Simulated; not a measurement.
# S on Ni(100): change of the work function

How does S on the hollow site change the work function of Ni(100) as the layer fills?

Calculated with an electronic-structure code; plane-wave DFT, PBE, built-in PAW, in the first sound run; inputs show where later runs differ.

Most raw output is cut from this account.

### Step 1. Set-up

The cell holds 4 atoms: 4 Ni. Cell: a = 2.489 Å, b = 2.489 Å, c = 23.280 Å, α = 90.0°, β = 90.0°, γ = 90.0°. Vacuum lies along c.

### Step 2. The clean slab

The bare slab comes first, as the zero from which every change is counted. The two lowest layers are held at bulk places and the upper ones relax. The dipole correction removes the false field that a one-sided slab makes across the periodic vacuum, so each face gets a flat vacuum level of its own.

The input, input.yaml:

```yaml
crystal:
  lattice:
    - [2.4890158698, 0.0, 0.0]
    - [0.0, 2.4890158698, 0.0]
    - [0.0, 0.0, 23.28]
  atoms:
    - { symbol: Ni, position: [0.5, 0.5, 0.3865979381], spin: 0.7 }
    - { symbol: Ni, position: [0.0, 0.0, 0.4621993127], spin: 0.7 }
    - { symbol: Ni, position: [0.5, 0.5, 0.5378006873], spin: 0.7 }
    - { symbol: Ni, position: [0.0, 0.0, 0.6134020619], spin: 0.7 }
magnetization:
  spin_polarized: true
kpoints:
  mp_grid: { grid: [12, 12, 1] }
hamiltonian:
  xc: pbe
scf:
  occupations: { method: fermi_dirac, width: 0.1 }
  convergence: { dr2_threshold: 1.0e-08 }
efield:
  axis: 3
  dipole_correction: true
  ramp_position: 0.97
  ramp_width: 0.06
relax:
  f_tol: 0.02
  max_steps: 60
  constraints: [{ sites: [0, 1] }]
output:
  write_potential: true
  write_density: true
  volumetric_format: npy
```

Command:

```sh
$ dft run input.yaml --threads 4 --pin off --max-ram 12288MiB --backend cpu --events-out ev --progress --plain --runs-dir out
```

It took 38 s on 4 threads of Arm Neoverse V2, shared host; peak memory 0.6 GiB.

The steps of the relaxation:

```
step  energy less that of the first step (eV)  largest force component (eV/Å)
   1                                   0.0000                          0.3940
   2                                  -0.0065                          0.2673
   3                                  -0.0113                          0.0164
```

The run keeps the 8 symmetry operations that it works with, so distortions that break them were not tested.

The atoms that moved most (Å):

```csv
atom,dx,dy,dz,length
Ni4,0.000,0.000,-0.044,0.044
Ni3,0.000,0.000,0.022,0.022
```

Final coordinates:

```xyz
4
Lattice="2.4890 0.0000 0.0000 0.0000 2.4890 0.0000 0.0000 0.0000 23.2800" Properties=species:S:1:pos:R:3
Ni    1.2445    1.2445    9.0000
Ni    0.0000    0.0000   10.7600
Ni    1.2445    1.2445   12.5421
Ni    0.0000    0.0000   14.2356
```

This step gave:

| Item | Value |
| --- | --- |
| energy at zero smearing | -23357.1315 eV |
| total moment | 2.748 μB |
| site moments | 0.7629, 0.6930, 0.6964, 0.7580 μB |
| work function, upper face | 4.883 eV |
| dipole along the normal | 5.34e-6 e·Å |

Running mean over 1.76 Å of the planar mean; the ramp of the sawtooth is left out. Electron's electrostatic potential energy less the Fermi level against z:

```
z (Å)  electron's electrostatic potential energy less the Fermi level (eV)
    3                                                                 4.88
    4                                                                 4.88
    5                                                                 4.88
    6                                                                 4.84
    7                                                                 4.38
    8                                                                -1.70
    9                                                                -9.86
   10                                                                -10.3
   11                                                                -10.3
   12                                                                -10.2
   13                                                                -10.9
   14                                                                -10.5
   15                                                                -4.60
   16                                                                 3.97
   17                                                                 4.81
   18                                                                 4.88
   19                                                                 4.88
   20                                                                 4.88
```

Site moment by atom:

| atom | site moment (μB) |
| --- | --- |
| Ni1 | 0.763 |
| Ni2 | 0.693 |
| Ni3 | 0.696 |
| Ni4 | 0.758 |

The relaxation took 3 steps and lowered the energy by 0.011 eV; the largest force on the free atoms ends at 0.016 eV/Å.

The work function of the upper face is 4.88 eV.

### Step 3. The covered slab, k-mesh 6×6×1, coverage 0.25 ML

System of this step: Ni16S (S/Ni(100)). The cell holds 17 atoms: 16 Ni and 1 S. Its edges and angles: a = 4.978 Å, b = 4.978 Å, c = 24.874 Å, α = 90.0°, β = 90.0°, γ = 90.0°. Vacuum lies along c.

The clean slab as it ended is repeated in the plane and the adsorbate is set on one face; the cell's size fixes the coverage, and the k-mesh shrinks with it to keep the sampling density about even. Adsorbate and upper layers relax, since the dipole depends on the height.

The input, input.yaml:

```yaml
crystal:
  lattice:
    - [4.9780317396, 0.0, 0.0]
    - [0.0, 4.9780317396, 0.0]
    - [0.0, 0.0, 24.8739185751]
  atoms:
    - { symbol: Ni, position: [0.25, 0.25, 0.3618247753], spin: 0.76 }
    - { symbol: Ni, position: [0.0, 0.0, 0.4325816203], spin: 0.69 }
    - { symbol: Ni, position: [0.25, 0.25, 0.5042288943], spin: 0.7 }
    - { symbol: Ni, position: [0.0, 0.0, 0.5723111362], spin: 0.76 }
    - { symbol: Ni, position: [0.25, 0.75, 0.3618247753], spin: 0.76 }
    - { symbol: Ni, position: [0.0, 0.5, 0.4325816203], spin: 0.69 }
    - { symbol: Ni, position: [0.25, 0.75, 0.5042288943], spin: 0.7 }
    - { symbol: Ni, position: [0.0, 0.5, 0.5723111362], spin: 0.76 }
    - { symbol: Ni, position: [0.75, 0.25, 0.3618247753], spin: 0.76 }
    - { symbol: Ni, position: [0.5, 0.0, 0.4325816203], spin: 0.69 }
    - { symbol: Ni, position: [0.75, 0.25, 0.5042288943], spin: 0.7 }
    - { symbol: Ni, position: [0.5, 0.0, 0.5723111362], spin: 0.76 }
    - { symbol: Ni, position: [0.75, 0.75, 0.3618247753], spin: 0.76 }
    - { symbol: Ni, position: [0.5, 0.5, 0.4325816203], spin: 0.69 }
    - { symbol: Ni, position: [0.75, 0.75, 0.5042288943], spin: 0.7 }
    - { symbol: Ni, position: [0.5, 0.5, 0.5723111362], spin: 0.76 }
    - { symbol: S, position: [0.25, 0.25, 0.6381752247] }
magnetization:
  spin_polarized: true
kpoints:
  mp_grid: { grid: [6, 6, 1] }
hamiltonian:
  xc: pbe
scf:
  occupations: { method: fermi_dirac, width: 0.1 }
  convergence: { dr2_threshold: 1.0e-08 }
efield:
  axis: 3
  dipole_correction: true
  ramp_position: 0.97
  ramp_width: 0.06
relax:
  f_tol: 0.02
  max_steps: 60
  constraints: [{ sites: [0, 1, 4, 5, 8, 9, 12, 13] }]
output:
  bader: true
  dos: { projected: true, e_range: [-8, 4] }
  write_potential: true
  write_density: true
  volumetric_format: npy
  elf: true
```

Wall time 10 min (4 threads); peak memory 3.7 GiB; 39 min of CPU time.

Relaxation path:

```csv
step,energy less that of the first step (eV),largest force component (eV/Å)
1,0.0000,2.4829
2,-0.2955,1.6455
3,-0.4941,0.1672
4,-0.5004,0.0396
5,-0.5006,0.0085
```

Forces are held to the 8 operations that the run works with; a distortion that breaks them can't arise in this run.

The atoms that moved most (Å):

```
atom      dx      dy      dz  length
 S17   0.000   0.000  -0.314   0.314
 Ni3   0.000   0.000  -0.052   0.052
Ni16   0.014   0.014   0.047   0.051
Ni12   0.014  -0.014   0.047   0.051
 Ni8  -0.014   0.014   0.047   0.051
 Ni4  -0.014  -0.014   0.047   0.051
 Ni7   0.000   0.000  -0.007   0.007
Ni11   0.000   0.000  -0.007   0.007
```

The relaxed structure:

```xyz
17
Lattice="4.9780 0.0000 0.0000 0.0000 4.9780 0.0000 0.0000 0.0000 24.8739" Properties=species:S:1:pos:R:3
Ni    1.2445    1.2445    9.0000
Ni    0.0000    0.0000   10.7600
Ni    1.2445    1.2445   12.4906
Ni   -0.0136   -0.0136   14.2824
Ni    1.2445    3.7335    9.0000
Ni    0.0000    2.4890   10.7600
Ni    1.2445    3.7335   12.5349
Ni   -0.0136    2.5027   14.2824
Ni    3.7335    1.2445    9.0000
Ni    2.4890    0.0000   10.7600
Ni    3.7335    1.2445   12.5349
Ni    2.5027   -0.0136   14.2824
Ni    3.7335    3.7335    9.0000
Ni    2.4890    2.4890   10.7600
Ni    3.7335    3.7335   12.5434
Ni    2.5027    2.5027   14.2824
S     1.2445    1.2445   15.5595
```

Numbers from this step:

```
energy at zero smearing        : -94333.4028 eV
total moment                   : 9.689 μB
work function, upper face      : 5.169 eV
work function, lower face      : 4.890 eV
dipole along the normal        : -0.03815 e·Å
step between the vacuum levels : 0.2786 eV
```

Running mean over 1.76 Å of the planar mean; the ramp of the sawtooth is left out. Electron's electrostatic potential energy less the Fermi level against z:

z (Å), electron's electrostatic potential energy less the Fermi level (eV) and a bar from the least value:
```
      3.5        4.9 #############################
      4.0        4.9 #############################
      4.5        4.9 #############################
      5.0        4.9 #############################
      5.5        4.9 #############################
      6.0        4.9 #############################
      6.5        4.8 #############################
      7.0        4.4 #############################
      7.5        2.9 ##########################
      8.0       -1.7 #################
      8.5       -7.4 ######
      9.0       -9.9 #
      9.5      -10.2 #
     10.0      -10.3 
     10.5      -10.3 
     11.0      -10.3 
     11.5      -10.3 
     12.0      -10.3 
     12.5      -10.3 
     13.0      -10.3 
     13.5      -10.4 
     14.0      -10.5 
     14.5      -10.4 
     15.0       -7.3 ######
     15.5       -2.1 ################
     16.0        1.4 #######################
     16.5        3.3 ##########################
     17.0        4.6 #############################
     17.5        5.0 ##############################
     18.0        5.1 ##############################
     18.5        5.2 ##############################
     19.0        5.2 ##############################
     19.5        5.2 ##############################
     20.0        5.2 ##############################
     20.5        5.2 ##############################
     21.0        5.2 ##############################
     21.5        5.2 ##############################
```

The density of states has structure finer than the step of the table below, so its rows give means over 0.25 eV, whole bins alone (the curve runs from -8 to 1.98 eV). Peaks (eV: height): total -2.950: 57.1, -2.260: 57.2, -2.200: 58.9, -1.620: 61.0, -1.440: 62.1, -0.840: 61.2, -0.600: 61.2; up -3.370: 34.9, -2.260: 37.9, -2.200: 43.5, -1.920: 34.0, -1.620: 35.1, -0.840: 35.1, -0.600: 41.4; down -2.440: 38.2, -1.560: 38.1, -1.440: 41.7, -1.050: 31.2, -0.960: 31.7, -0.030: 38.6, 0.210: 33.7.

The density of states by energy, zero at the Fermi level; means over each step; values in states/eV a cell:

```csv
energy (eV),total,up,down
-7.75,1.17,0.587,0.583
-7.50,1.14,0.577,0.568
-7.25,1.23,0.622,0.612
-7.00,1.14,0.576,0.562
-6.75,1.30,0.657,0.643
-6.50,2.91,1.48,1.42
-6.25,3.49,1.76,1.73
-6.00,2.96,1.63,1.33
-5.75,3.53,1.76,1.77
-5.50,5.38,3.16,2.22
-5.25,6.51,3.35,3.16
-5.00,8.89,4.62,4.28
-4.75,7.78,4.14,3.64
-4.50,10.0,6.54,3.47
-4.25,12.1,7.91,4.23
-4.00,14.7,8.01,6.70
-3.75,23.2,17.1,6.06
-3.50,21.0,14.4,6.60
-3.25,29.9,13.7,16.2
-3.00,32.4,18.0,14.4
-2.75,27.1,15.1,12.0
-2.50,31.6,16.0,15.7
-2.25,47.3,31.5,15.8
-2.00,34.9,20.2,14.6
-1.75,40.2,20.4,19.9
-1.50,45.5,21.7,23.8
-1.25,45.8,26.5,19.4
-1.00,52.8,28.0,24.8
-0.75,55.8,32.0,23.8
-0.50,42.1,18.8,23.3
-0.25,31.5,6.55,25.0
0.00,28.1,4.45,23.7
0.25,23.8,2.77,21.1
0.50,11.1,3.03,8.11
0.75,5.14,2.19,2.96
1.00,6.41,2.91,3.50
1.25,5.70,3.61,2.09
1.50,6.98,2.76,4.22
1.75,5.17,1.99,3.18
```

Projected DOS per atom over height of the atomic layer and energy from the Fermi level. Layers: Ni4 Ni4 Ni4 Ni4 S from below.

Values in states/eV, 22 rows by 5 columns, each cell a mean:
```
0.23 0.29 0.22 0.23 0.25
0.28 0.30 0.28 0.29 0.35
0.29 0.27 0.29 0.32 0.34
1.12 1.01 0.96 0.81 0.60
2.10 1.65 1.73 1.65 0.60
2.93 2.29 2.60 2.81 0.38
4.00 2.71 2.40 3.54 0.29
3.27 2.47 2.54 2.95 0.30
2.60 1.83 1.99 2.54 0.34
2.39 2.65 2.48 2.36 0.48
1.45 1.78 1.90 1.71 0.55
1.17 1.92 2.00 1.23 0.48
0.88 1.81 1.59 0.80 0.39
0.52 1.15 0.98 0.43 0.55
0.34 0.60 0.60 0.35 1.42
0.15 0.24 0.30 0.54 2.59
0.13 0.24 0.24 0.35 1.32
0.11 0.19 0.18 0.19 0.45
0.14 0.19 0.20 0.17 0.30
0.03 0.10 0.11 0.04 0.05
0.03 0.11 0.12 0.04 0.04
0.03 0.11 0.11 0.02 0.03
```
Columns: height of the atomic layer (Å) from 9 to 15.6 (not evenly spaced); rows upwards: energy from the Fermi level (eV) from -7.96 to 1.95.

Projected DOS per atom, spin up over height of the atomic layer and energy from the Fermi level. Layers: Ni4 Ni4 Ni4 Ni4 S from below.

Ten even steps from '0' (0.01 states/eV) to '9' (2.29 states/eV), each cell a mean:
```
00000
00000
00000
00000
00111
45550
96580
75560
73350
67660
44441
23421
25520
13200
01102
00015
00003
00000
00000
00000
00000
00000
```
Columns: height of the atomic layer (Å) from 9 to 15.6 (not evenly spaced); rows upwards: energy from the Fermi level (eV) from -7.96 to 1.95.

Projected DOS per atom, spin down over height of the atomic layer and energy from the Fermi level. Layers: Ni4 Ni4 Ni4 Ni4 S from below.

Values in states/eV, 22 rows by 5 columns, each cell a mean:
```
0.15 0.20 0.15 0.15 0.17
0.13 0.13 0.14 0.14 0.15
0.19 0.17 0.17 0.19 0.21
0.98 0.89 0.83 0.64 0.37
1.89 1.43 1.46 1.20 0.18
1.80 1.12 1.25 1.49 0.15
1.71 1.18 1.03 1.67 0.12
1.53 1.21 1.30 1.38 0.16
0.86 1.00 1.09 1.26 0.16
0.91 1.01 0.91 0.95 0.26
0.46 0.74 0.80 0.77 0.27
0.54 1.11 1.07 0.55 0.23
0.25 0.51 0.44 0.26 0.15
0.21 0.44 0.40 0.20 0.34
0.14 0.19 0.22 0.16 0.79
0.07 0.10 0.12 0.27 1.35
0.06 0.11 0.11 0.15 0.55
0.05 0.09 0.09 0.09 0.21
0.07 0.09 0.10 0.08 0.15
0.01 0.05 0.06 0.02 0.02
0.01 0.05 0.06 0.02 0.02
0.01 0.06 0.05 0.01 0.01
```
Columns: height of the atomic layer (Å) from 9 to 15.6 (not evenly spaced); rows upwards: energy from the Fermi level (eV) from -7.96 to 1.95.

Site moment by atom:

```csv
atom,site moment (μB)
Ni1,0.799
Ni2,0.698
Ni3,0.772
Ni4,0.425
Ni5,0.744
Ni6,0.698
Ni7,0.676
Ni8,0.425
Ni9,0.744
Ni10,0.698
Ni11,0.676
Ni12,0.425
Ni13,0.776
Ni14,0.698
Ni15,0.501
Ni16,0.425
S17,0.027
```

Spin density in the ca plane at fractional y = 0.250, with atoms of Ni and S within 0.2 Å of it.

Ten even steps from '0' (0.0 e/Å³) to '9' (2.4 e/Å³), each cell a mean:
```
00000000000000000000000000000000000000000000
00000010000000000000000000000000000000000000
00000372000000055100000000000000000000000000
00000372000000055100000000000000000000000000
00000010000000001000000000000000000000000000
00000000000000000000000000000000000000000000
00000000000000000000000000000000000000000000
00000000000000000000000000000000000000000000
00000131000000032000000000000000000000000000
00000492000000186000000000000000000000000000
00000131000000032000000000000000000000000000
00000000000000000000000000000000000000000000
00000000000000000000000000000000000000000000
```
Columns run along c (16.0 Å, from fractional 0.28 to 0.92 of the cell), rows up along a (5.0 Å). Atoms in or near the plane, at fractional coordinates: Ni at (0.36, 0.25), Ni at (0.50, 0.25), Ni at (0.36, 0.75), Ni at (0.50, 0.75), S at (0.63, 0.25).

ELF in the ca plane at fractional y = 0.250, with atoms of Ni and S within 0.2 Å of it. It is the smooth field of the valence electrons, not physical close to the nuclei.

Ten even steps from '0' (0.00) to '9' (0.93), each cell a mean:
```
01122222232233222222222333210000000000000000
00111232222222233222222110000000000000000000
00112464222221355322222100000000000000000000
00112464222221355322222100000000000000000000
00111232222222233222222110000000000000000000
01122222232223222222222333210000000000000000
01122222332223222232224677643100000000000000
01111222222222222122247889875310000000000000
00112343222222244212257548997420000000000000
00112564222222366311256207998520000000000000
00112343222222244212257548997420000000000000
01111222222232222122247889875310000000000000
01222222332223222232224677643100000000000000
```
Columns run along c (16.0 Å, from fractional 0.28 to 0.92 of the cell), rows up along a (5.0 Å). Atoms in or near the plane, at fractional coordinates: Ni at (0.36, 0.25), Ni at (0.50, 0.25), Ni at (0.36, 0.75), Ni at (0.50, 0.75), S at (0.63, 0.25).

Electrostatic potential energy in the ca plane at fractional y = 0.250, with atoms of Ni and S within 0.2 Å of it. With pseudopotentials it is smooth inside the atoms' cores, unlike the true potential.

Ten even steps from '0' (-57 eV) to '9' (7 eV), each cell a mean:
```
99999878999999888899999999999999999999999999
99997324899998522589999999999999999999999999
99984001699997200279999999999999999999999999
99984001699997200279999999999999999999999999
99997324899998633589999999999999999999999999
99999878999999888899999999999999999999999999
99999889999999988999999999999999999999999999
99998657899999755799988657899999999999999999
99985102799997300489985333799999999999999999
99984000599997100279984343699999999999999999
99985102799997300489985333799999999999999999
99998657899999756799988657999999999999999999
99999989999999988999999999999999999999999999
```
Columns run along c (16.0 Å, from fractional 0.28 to 0.92 of the cell; values clipped at the 3rd and 97th percentile), rows up along a (5.0 Å). Atoms in or near the plane, at fractional coordinates: Ni at (0.36, 0.25), Ni at (0.50, 0.25), Ni at (0.36, 0.75), Ni at (0.50, 0.75), S at (0.63, 0.25).

The relaxation took 5 steps and lowered the energy by 0.50 eV; the largest force on the free atoms ends at 0.0085 eV/Å.

By hand: a sheet of dipoles makes a step −p/(ε₀A) in the electron's potential. With e/ε₀ = 180.95 V·Å, p = -0.03815 e·Å and A = 24.78 Å², that is −180.95 × (-0.03815) / 24.78 = +0.279 eV, and the two vacuum levels of the run differ by +0.279 eV.

The covered face has 5.17 eV, +0.29 eV against the clean one; the bare back face has moved by +0.01 eV, a measure of how thin the slab is.

(Continued in part 2 of 3.)

[Logs are printed without paths, hosts, clocks, repeated set-up lines and the standing remarks that a program may print on its own settings, such as how far it seeks lower states.]

[Hosts, paths, dates, database ids (printed as entryN), source tags and the programs' standing remarks are cut or masked in the printed files.]

[Maps of the electrostatic potential energy from the program leave out the sawtooth potential of an applied field or a dipole correction, so their vacuum need not be flat; planar profiles and work functions include it.]
